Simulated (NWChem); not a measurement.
```csv
,SMILES,formula,geometry optimised at
A,C1[SiH2]COC=1,C3H6OSi,B3LYP/6-31G* (spherical d)
B,C#CC[SiH2]O,C3H6OSi,B3LYP/6-31G* (spherical d)
C,[Si@H]1(C)C=CO1,C3H6OSi,B3LYP/6-31G* (spherical d)
D,OBCC,C2H7BO,PBE0/def2-SVP
```

**Question.** Rank by dipole moment, lowest first, as NWChem gives it at M06-2X/def2-SVP. Flexible species stand in one conformer each, which need not be the lowest.

**Answer.** A (0.40 D), B (1.23 D), C (1.52 D), D (1.96 D)
